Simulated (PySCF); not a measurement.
Gas-phase reaction: 3 In(CH3)3 + 3 C3H4 (allene) ⇌ 3 InCH3 + 5 C3H6 (cyclic)

Energies from PySCF, thermal terms from the rigid-rotor harmonic-oscillator model, ideal gas at 1 bar. † marks an energy on the PBE0/def2-TZVP geometry and frequencies. CCSD(T) freezes the core. All species are closed-shell singlets. B3LYP is the form with VWN-RPA correlation. In: scalar-relativistic def2 core potential, no spin-orbit coupling. Methyl groups turn as free rotors in In(CH3)3. InCH3: computed as isolated molecules; such fragments, hydroxides, amides, oligomers or adducts are transient or little studied in the gas. CCSD(T) isn't extrapolated to the basis-set limit. The harmonic model lacks anharmonicity and excited electronic states, which grow with temperature; levels with a mode under 35 cm⁻¹ are left out. Soft modes under 120 cm⁻¹ make the harmonic entropy rough for In(CH3)3.

ΔH° and ΔS° at 298 K: B3LYP/def2-TZVP† -70 kJ, 122 J/K; CCSD(T)/def2-SVP† -146 kJ, 122 J/K; M06-2X/def2-TZVP† -109 kJ, 122 J/K.

Problem. With the heat capacities included, give log10 K (1 bar) at 500, 600, 1000, 1400, 1800 K from B3LYP/def2-TZVP†, CCSD(T)/def2-SVP†, M06-2X/def2-TZVP†.

Solution. 
```
T (K)  B3LYP/def2-TZVP†  CCSD(T)/def2-SVP†  M06-2X/def2-TZVP†
-----  ----------------  -----------------  -----------------
500                13.2               21.2               17.3
600                11.7               18.4               15.1
1000                8.4               12.4               10.5
1400                6.9                9.8                8.4
1800                6.1                8.3                7.2
```
